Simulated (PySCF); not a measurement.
Gas-phase reaction: GeO₂ + 5 Cl = GeCl₃ + 2 ClO

Energies from PySCF, thermal terms from the rigid-rotor harmonic-oscillator model, ideal gas at 1 bar. † marks an energy on the PBE0/def2-TZVP geometry and frequencies; other levels use their own. 6-31G* has spherical d functions here. Open shells (unrestricted): Cl (multiplicity 2), GeCl₃ (multiplicity 2), ClO (multiplicity 2); the rest are closed-shell singlets. Spin-orbit splitting is ignored; it lowers the true energy and changes the entropy of Cl, ClO. B3LYP is the form with VWN-RPA correlation. Ge: all electrons, no relativistic terms. GeO₂, GeCl₃: computed as isolated molecules; such fragments, hydroxides, amides, oligomers or adducts are transient or little studied in the gas.

PBE/def2-TZVP† gives ΔH°(298 K) = -662 kJ.

### Question
What do ωB97M-V/def2-TZVP†, B3LYP/6-31G*, PBE/def2-SVP give?

### Answer
ωB97M-V/def2-TZVP†: -628 kJ; B3LYP/6-31G*: -546 kJ; PBE/def2-SVP: -631 kJ. For scale, ΔH°(298 K) is -662 kJ at this level, -628 kJ at ωB97M-V/def2-TZVP†, and runs from -825 to -502 kJ over the 14 levels computed.
